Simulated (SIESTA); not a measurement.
## How far to go with the cutoff of the real-space grid: ScAgSe2 (P3m1, 4 atoms in the cell)

```yaml
crystal:
  lattice:
    - [3.92511, 0.00000, 0.00000]
    - [-1.96255, 3.39924, 0.00000]
    - [0.00000, 0.00000, 6.64346]
  atoms:
    - { symbol: Sc, position: [0.00000, 0.00000, 0.00753] }
    - { symbol: Ag, position: [0.00000, 0.00000, 0.50000] }
    - { symbol: Se, position: [0.33333, 0.66667, 0.23212] }
    - { symbol: Se, position: [0.66667, 0.33333, 0.76788] }
```

Method: SIESTA with GGA PBEsol, numerical atomic orbitals DZP, PseudoDojo PBEsol standard norm-conserving potentials (rewritten from UPF to PSML).

Base settings: XC.functional = GGA; XC.authors = PBEsol; potentials = PseudoDojo PBEsol standard; PAO.BasisSize = DZP; PAO.EnergyShift = 0.01 Ry; MeshCutoff = 300 Ry; kgrid.MonkhorstPack = 3 3 2; OccupationFunction = FD; ElectronicTemperature = 10 K; MaxSCFIterations = 150.

The second cell is the first with its lattice scaled by 0.98.

The mesh stays at the base's, so the ladder's end is converged at best in this setting alone.

Only quantities that move along the ladder and can be compared are tabulated; the gap is left out on so coarse a mesh.

Core times come from one kind of shared machine, to one figure; runs under 30 s give none.

The starting cell comes from a database of computed structures (which also holds hypothetical and non-ambient phases and stackings), without a prior relaxation at this level. Its lattice was rescaled by up to half a per cent. One atom was moved a little off its site on purpose. Values carry the incompleteness of an atom-centred basis. In the base run, with a pressure of about -3 GPa the cell is away from its equilibrium volume at this level.

| MeshCutoff | free energy less the last step's (meV/atom) | energy of the compressed cell less the first (meV/atom) | pressure (GPa) | largest difference of a force vector from the last step's (eV/Å) | core time / last (rough) |
|---|---|---|---|---|---|
| 135 Ry (138 Ry used) | -87.39 | -3.64 | -2.46 | 0.029 | 0.5 |
| 150 Ry (157 Ry used) | -35.91 | -11.42 | -3.24 | 0.004 | 0.5 |
| 180 Ry (183 Ry used) | -31.59 | -9.32 | -3.23 | 0.010 | 0.4 |
| 210 Ry (215 Ry used) | -28.00 | -9.63 | -3.32 | 0.003 | 0.5 |
| 240 Ry (245 Ry used) | -19.87 | -10.49 | -3.49 | 0.015 | 0.4 |
| 300 Ry (310 Ry used) | -10.45 | -11.45 | -3.49 | 0.001 | 0.7 |
| 360 Ry (383 Ry used) | -5.62 | -11.92 | -3.54 | 0.007 | 0.7 |
| 450 Ry (507 Ry used) | -1.81 | -12.29 | -3.63 | 0.007 | 1 |
| 525 Ry (551 Ry used) | -1.62 | -12.49 | -3.61 | 0.002 | 1 |
| 600 Ry (626 Ry used) | -0.58 | -12.97 | -3.64 | 0.003 | 1 |
| 720 Ry (730 Ry used) | 0.00 | -12.90 | -3.62 | 0.000 | 1 |

Coarsest MeshCutoff that holds the pressure within 1 GPa of the last step, with all finer ones: 150 Ry (157 Ry used); the step before is off by 1.2 GPa.

Coarsest MeshCutoff that holds the free energy within 2 meV/atom of the last step, with all finer ones: 450 Ry (507 Ry used); the step before is off by 5.6 meV/atom.

Coarsest MeshCutoff that holds the forces within 0.02 eV/Å of the last step, with all finer ones: 150 Ry (157 Ry used); the step before is off by 0.029 eV/Å.

The energy difference between the two cells stays within 1 meV/atom of the last step's from 360 Ry on, the total only from 600 Ry on: much of the error is common to both cells and cancels.

Two neighbours can agree and both be off: 180 Ry and 210 Ry differ by 0.31 meV/atom in the energy of the compressed cell less the first, yet lie about 3.3 meV/atom from the last step.

Left out of this page: 6 runs of the series outside the window shown, repeating another row's setting, or not comparable.
